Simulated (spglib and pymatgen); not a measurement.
An unreduced description of a crystal follows.

```
CELL_PARAMETERS angstrom
      6.37805     0.00000    -8.54313
     -6.37805    -3.46857    -8.54313
      0.00000     0.00000    -8.54313
ATOMIC_POSITIONS crystal
  Ge 0.34383 0.62307 0.99226
  Ge 0.54223 0.12307 0.20278
  Ge 0.77481 0.62307 0.38962
  Ge 0.84383 0.62307 0.72952
  Ge 0.27481 0.62307 0.47020
  Ge 0.97321 0.12307 0.60014
  Ge 0.04223 0.12307 0.12220
  Ge 0.47321 0.12307 0.86288
  W  0.15978 0.62307 0.87439
  W  0.15726 0.12307 0.71801
  W  0.65726 0.12307 0.37691
  W  0.65978 0.62307 0.21549
```

Question: Determine the space group and list the independent atoms.

Answer: Orthorhombic, point group mmm, Pearson symbol oP12; the primitive cell holds 12 atoms. Sites, in one of the equivalent choices of origin:

Space group Pnma (No. 62); a = 6.3780 Å, b = 3.4686 Å, c = 8.5431 Å, α = 90.00°, β = 90.00°, γ = 90.00°

```json
[
 {"atom": "Ge", "site": "4c", "symmetry": ".m.", "x": "0.3663", "y": "0.2500", "z": "0.4597"},
 {"atom": "Ge", "site": "4c", "symmetry": ".m.", "x": "0.0647", "y": "0.7500", "z": "0.3686"},
 {"atom": "W", "site": "4c", "symmetry": ".m.", "x": "0.2513", "y": "0.2500", "z": "0.1706"}
]
```

Coordinates from mp-1101810 of the Materials Project (computed, not measured). By spglib and pymatgen, symprec 0.01 Å.
